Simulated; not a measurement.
Species: C$_{3}$H$_{3}$O, SMILES `[CH-]=CC=O` (C–C–C–O torsion 180°) (charge -1, multiplicity 1).

**Question.** Give a relaxed geometry from the program with B3LYP-D3(BJ)/def2-TZVPD.

**Answer.** Several could match; the one computed here: the end point of this relaxation, one of several conformers (outside a Z-matrix the atoms follow the SMILES, hydrogens last).
Cartesian coordinates (Å) in one orientation:
```xyz
7

C     -1.269     0.729    -0.497
C     -0.320    -0.253    -0.533
C      1.077     0.092    -0.653
O      2.040    -0.677    -0.699
H     -2.269     0.258    -0.402
H     -0.501    -1.338    -0.479
H      1.243     1.190    -0.707
```
